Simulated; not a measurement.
# S on Ni(100): change of the work function, part 5 of 5

Aim: the work function of Ni(100) at several coverages of S (hollow site), and the dipole that each adsorbate carries.

Plane-wave DFT, PBE, built-in PAW (the session's first sound run).

So far, work function, upper face (eV): step 2 (the clean slab, PBE) 4.88; step 5 (adsorbate added, k-mesh 12×12×1, coverage 1 ML, PBE) 4.43; step 8 (the 0.25 ML cell at another level of theory, functional revpbe) 5.06; step 9 (the 0.25 ML cell at another level of theory, functional RPBE) 5.05; step 10 (the 0.25 ML cell at another level of theory, functional LDA) 5.46.

## 12. A changed input

This step: plane-wave DFT, PBE, built-in PAW.

System of this step: Ni4S (S/Ni(100)). The cell holds 5 atoms: 4 Ni and 1 S. Its edges and angles: a = 2.489 Å, b = 2.489 Å, c = 24.874 Å, α = 90.0°, β = 90.0°, γ = 90.0°. Vacuum lies along c.

An input spoilt on purpose, to show how the run answers: it repeats the earlier run at 1 ML with efield.ramp_width from 0.06 to 0.9, and scf.max_iter set to 50.

File input.yaml:

```yaml
crystal:
  lattice:
    - [2.4890158698, 0.0, 0.0]
    - [0.0, 2.4890158698, 0.0]
    - [0.0, 0.0, 24.8739185751]
  atoms:
    - { symbol: Ni, position: [0.5, 0.5, 0.3618247753], spin: 0.76 }
    - { symbol: Ni, position: [0.0, 0.0, 0.4325816203], spin: 0.69 }
    - { symbol: Ni, position: [0.5, 0.5, 0.5042288943], spin: 0.7 }
    - { symbol: Ni, position: [0.0, 0.0, 0.5723111362], spin: 0.76 }
    - { symbol: S, position: [0.5, 0.5, 0.6381752247] }
magnetization:
  spin_polarized: true
kpoints:
  mp_grid: { grid: [12, 12, 1] }
hamiltonian:
  xc: pbe
scf:
  occupations: { method: fermi_dirac, width: 0.1 }
  convergence: { dr2_threshold: 1.0e-08 }
  max_iter: 50
efield:
  axis: 3
  dipole_correction: true
  ramp_position: 0.97
  ramp_width: 0.9
relax:
  f_tol: 0.02
  max_steps: 60
  constraints: [{ sites: [0, 1] }]
output:
  bader: true
  write_potential: true
  write_density: true
  volumetric_format: npy
```

Command:

```console
dft run input.yaml --threads 4 --pin off --max-ram 12288MiB --backend cpu --events-out ev --progress --plain --runs-dir out
```

Numbers of over 12 decimals in the logs are rounded to 6 here.

The program printed:

```text
The last accepted step is kept in <dir> (removed where the run ends without a failure and the disk answers)
Engine: dft, aarch64-unknown-linux-gnu
Pseudopotentials: kind: paw
Pseudopotential: Ni, paw, valence charge 18, recommended cutoff 420 eV (normal), Ni.paw
Pseudopotential: S, paw, valence charge 6, recommended cutoff 420 eV (normal), S.paw
Functional definition: PBE
  parameter kappa = 0.804
  parameter beta = 0.066725
  exchange = pbe_x(kappa = kappa, mu = beta*pi^2/3)
  correlation = pbe_c(beta = beta)
Crystal: 5 atoms, lattice volume = 154.099 Å³
Basis set: ecut = 420 eV, 2987 PW (Γ), exchange–correlation on 36×36×360 points (8 copies of the dense FFT grid, shifted against one another)
Bands: 49, of which v1, the nominal top of the filled ones, is band 39 counted from 1 (38 counted from 0)
Symmetry: 8 space group operations
k-points: 28 of 144
Non-local potential: Ni, projectors of the file, l = 0: 3, l = 1: 2, l = 2: 3, l = 3: 1
Non-local potential: S, projectors of the file, l = 0: 2, l = 1: 2, l = 2: 2
PAW form: soft (Blöchl's): semilocal exchange-correlation on the pseudo side does not see the compensation charge
PAW one-centre angular grid: Ni, 590 points (default); XC on 64 Gauss nodes
PAW one-centre angular grid: S, 110 points (default); XC on 64 Gauss nodes
Initial density: superposition of atomic densities (neutral atoms: chi_scale 0, normalization atom)
Starting moments: Σ|m| = 2.91 μB on 4 of 5 sites
Initial wavefunctions: pseudopotential atomic-orbital guess
Functional: x = pbe(κ = 0.804, μ = 0.219515), c = pbe(β = 0.066725)
Error: efield: ion 0 (Ni) at fractional coordinate 0.3618 along the field axis lies inside the sawtooth ramp with 2 of the planes that the density is read on at each end, [0.9589, 0.8811] — the ramp must sit in vacuum (an ion there feels the fictitious reversed slope); set or move the ramp (efield.ramp_position / ramp_width) or move the geometry
```

Run time: 0.19 s. Hardware: 4 threads of Arm Neoverse V2, shared host; peak memory 0.38 GiB.

The run ended with an error.

The program's message: “Error: efield: ion 0 (Ni) at fractional coordinate 0.3618 along the field axis lies inside the sawtooth ramp with 2 of the planes that the density is read on at each end, [0.9589, 0.8811] — the ramp m …”

The fault put into the input: a ramp so wide that it reaches the atoms.

## 13. A changed input

System of this step: Ni(100). The cell holds 4 atoms: 4 Ni. Cell: a = 2.489 Å, b = 2.489 Å, c = 23.280 Å, α = 90.0°, β = 90.0°, γ = 90.0°. Vacuum lies along c.

An input spoilt on purpose, to show how the run answers: it repeats the earlier run at 0 ML with efield.axis from 3 to 2, and scf.max_iter set to 60.

input.yaml, the sections that differ from step 12:

```yaml
crystal:
  lattice:
    - [2.4890158698, 0.0, 0.0]
    - [0.0, 2.4890158698, 0.0]
    - [0.0, 0.0, 23.28]
  atoms:
    - { symbol: Ni, position: [0.5, 0.5, 0.3865979381], spin: 0.7 }
    - { symbol: Ni, position: [0.0, 0.0, 0.4621993127], spin: 0.7 }
    - { symbol: Ni, position: [0.5, 0.5, 0.5378006873], spin: 0.7 }
    - { symbol: Ni, position: [0.0, 0.0, 0.6134020619], spin: 0.7 }
scf:
  occupations: { method: fermi_dirac, width: 0.1 }
  convergence: { dr2_threshold: 1.0e-08 }
  max_iter: 60
efield:
  axis: 2
  dipole_correction: true
  ramp_position: 0.97
  ramp_width: 0.06
output:
  write_potential: true
  write_density: true
  volumetric_format: npy
# magnetization, kpoints, hamiltonian, relax: as in step 12
```

The program printed:

```text
The last accepted step is kept in <dir> (removed where the run ends without a failure and the disk answers)
Engine: dft, aarch64-unknown-linux-gnu
Pseudopotentials: kind: paw
Pseudopotential: Ni, paw, valence charge 18, recommended cutoff 420 eV (normal), Ni.paw
Functional definition: PBE
  parameter kappa = 0.804
  parameter beta = 0.066725
  exchange = pbe_x(kappa = kappa, mu = beta*pi^2/3)
  correlation = pbe_c(beta = beta)
Crystal: 4 atoms, lattice volume = 144.224 Å³
Basis set: ecut = 420 eV, 2797 PW (Γ), exchange–correlation on 36×36×320 points (8 copies of the dense FFT grid, shifted against one another)
Bands: 45, of which v1, the nominal top of the filled ones, is band 36 counted from 1 (35 counted from 0)
Symmetry: 2 space group operations
k-points: 49 of 144 (time reversal used)
Non-local potential: Ni, projectors of the file, l = 0: 3, l = 1: 2, l = 2: 3, l = 3: 1
PAW form: soft (Blöchl's): semilocal exchange-correlation on the pseudo side does not see the compensation charge
PAW one-centre angular grid: Ni, 590 points (default); XC on 64 Gauss nodes
Initial density: superposition of atomic densities (neutral atoms: chi_scale 0, normalization atom)
Starting moments: Σ|m| = 2.8 μB on 4 of 4 sites
Initial wavefunctions: pseudopotential atomic-orbital guess
Functional: x = pbe(κ = 0.804, μ = 0.219515), c = pbe(β = 0.066725)
Error: efield: ion 1 (Ni) at fractional coordinate 0.0000 along the field axis lies inside the sawtooth ramp with 2 of the planes that the density is read on at each end, [0.8589, 0.1411] — the ramp must sit in vacuum (an ion there feels the fictitious reversed slope); set or move the ramp (efield.ramp_position / ramp_width) or move the geometry
```

It took 0.17 s on 4 threads; peak memory 0.41 GiB.

The run ended with an error.

The program's message: “Error: efield: ion 1 (Ni) at fractional coordinate 0.0000 along the field axis lies inside the sawtooth ramp with 2 of the planes that the density is read on at each end, [0.8589, 0.1411] — the ramp m …”

The fault put into the input: the field along an axis without vacuum.

## 14. Summary of results

| Quantity | Value |
| --- | --- |
| work function of the clean face | 4.88 eV |
| work function at 0.25 ML | 5.17 eV |
| work function at 0.5 ML | 5.10 eV |
| work function at 1 ML | 4.43 eV |
| dipole per adsorbate at 0.25 ML, positive end outwards | -0.18 D |

**Reading.** S raises the work function of Ni(100) at the lowest coverage, by 0.29 eV: the adsorbate layer has its negative end outwards. The change reverses its sign between the lowest and the highest coverage, while the adsorbate's height goes from 1.3 to 1.6 Å. At the highest coverage the adsorbates are pressed to about 2.5 Å, closer than unbonded atoms of this kind usually come, so a real layer may not reach it. The slab has 4 layers, at the tabulated experimental lattice constant, one starting site was run, and quantum-size effects of a slab this thin can reach one or two tenths of an eV. The magnetic order is the one reached from the typed start; other orders were not compared.

[Logs are printed without paths, hosts, clocks, repeated set-up lines and the standing remarks that a program may print on its own settings, such as how far it seeks lower states.]

[Hosts, paths, dates, database ids (printed as entryN), source tags and the programs' standing remarks are cut or masked in the printed files.]

[Maps of the electrostatic potential energy from the program leave out the sawtooth potential of an applied field or a dipole correction, so their vacuum need not be flat; planar profiles and work functions include it.]
